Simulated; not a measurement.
Bond length: PBE against PBE0 for 13 species with F–Si bonds (Å; each level at its own relaxed geometries; where no basis is named, def2-TZVP; DFT functionals carry a dispersion term only where D3 is named).

| species | quantity | PBE |
|---|---|---|
| [F3Si]+, singlet | mean F–Si bond | 1.536 |
| CH6F2Si2 (SMILES F[SiH](F)C[SiH3]), singlet | mean F–Si bond | 1.609 |
| F3H5Si3 (SMILES F[SiH2][SiH](F)[SiH2]F), singlet | mean F–Si bond | 1.627 |
| F2H2OSi2, F[Si]1(F)O[SiH2]1 (Cs), singlet | mean F–Si bond | 1.599 |
| F2H4OSi2 (SMILES F[SiH2]O[SiH2]F), singlet | mean F–Si bond | 1.612 |
| FH3O2Si2, F[SiH]1O[SiH2]O1 (Cs), singlet | mean F–Si bond | 1.598 |
| CH4F2Si (SMILES C[SiH](F)F), singlet | mean F–Si bond | 1.610 |
| F3H3Si3, F[Si@H]1[SiH2][Si]1(F)F (C1), singlet | mean F–Si bond | 1.612 |
| SiF3(OH), singlet | mean F–Si bond | 1.589 |
| FH3Si3, F[SiH]1[SiH]=[SiH]1 (Cs), singlet | mean F–Si bond | 1.627 |
| FH5O2Si2 (SMILES O[SiH2][Si@H](O)F), singlet | mean F–Si bond | 1.622 |
| F2H6Si3 (SMILES F[SiH2][Si@@H](F)[SiH3]), singlet | mean F–Si bond | 1.629 |
| SiF2(CH3)2, singlet | mean F–Si bond | 1.616 |

Question: In which direction, and by how much, should these PBE values differ from PBE0?

Answer: Over these rows PBE lies above PBE0 in 13 and below it in 0. Mean signed difference +0.020 Å (median +0.020), mean absolute 0.020 Å. Range: +0.019 ([F3Si]+, singlet) to +0.021 (F3H3Si3, F[Si@H]1[SiH2][Si]1(F)F (C1), singlet); nearest: [F3Si]+, singlet; CH6F2Si2 (SMILES F[SiH](F)C[SiH3]), singlet; F2H4OSi2 (SMILES F[SiH2]O[SiH2]F), singlet; FH3O2Si2, F[SiH]1O[SiH2]O1 (Cs), singlet; CH4F2Si (SMILES C[SiH](F)F), singlet; SiF3(OH), singlet.

| species | quantity | PBE | PBE0 | PBE − PBE0 |
|---|---|---|---|---|
| [F3Si]+, singlet | mean F–Si bond | 1.536 | 1.517 | +0.019 |
| CH6F2Si2 (SMILES F[SiH](F)C[SiH3]), singlet | mean F–Si bond | 1.609 | 1.590 | +0.019 |
| F2H4OSi2 (SMILES F[SiH2]O[SiH2]F), singlet | mean F–Si bond | 1.612 | 1.593 | +0.019 |
| FH3O2Si2, F[SiH]1O[SiH2]O1 (Cs), singlet | mean F–Si bond | 1.598 | 1.579 | +0.019 |
| CH4F2Si (SMILES C[SiH](F)F), singlet | mean F–Si bond | 1.610 | 1.591 | +0.019 |
| SiF3(OH), singlet | mean F–Si bond | 1.589 | 1.570 | +0.019 |
| F3H5Si3 (SMILES F[SiH2][SiH](F)[SiH2]F), singlet | mean F–Si bond | 1.627 | 1.607 | +0.020 |
| F2H2OSi2, F[Si]1(F)O[SiH2]1 (Cs), singlet | mean F–Si bond | 1.599 | 1.579 | +0.020 |
| FH3Si3, F[SiH]1[SiH]=[SiH]1 (Cs), singlet | mean F–Si bond | 1.627 | 1.607 | +0.020 |
| FH5O2Si2 (SMILES O[SiH2][Si@H](O)F), singlet | mean F–Si bond | 1.622 | 1.602 | +0.020 |
| F2H6Si3 (SMILES F[SiH2][Si@@H](F)[SiH3]), singlet | mean F–Si bond | 1.629 | 1.609 | +0.020 |
| SiF2(CH3)2, singlet | mean F–Si bond | 1.616 | 1.596 | +0.020 |
| F3H3Si3, F[Si@H]1[SiH2][Si]1(F)F (C1), singlet | mean F–Si bond | 1.612 | 1.591 | +0.021 |

PBE0 is itself an approximate functional, so these are differences between two approximations. How the rows were picked: each rests on the lowest structure that PBE0 found for a species, here main-group singlets alone whose bonds of this kind lie within 0.06 Å of each other, and only if it has the bonds drawn (isomer and cluster sets apart). 23 such values of this class stand on points that pass the checks (modes over 15 cm⁻¹, clear bonding, no singlet with degenerate open orbitals and, where defined, T1 under 0.022 for singlets or 0.03 for open shells and <S²> within 0.1 of the pure value); species with a large T1 in CCSD(T) are not taken. For 22 of them PBE reaches like points (same bonds, angles within 12°, torsions within 30°, angle sums at three-coordinate atoms within 8°) that pass too; the other 1 are left out, so the spread may be understated. These 13, one a species, are a random draw from those not tabulated elsewhere. Differences are taken before rounding.
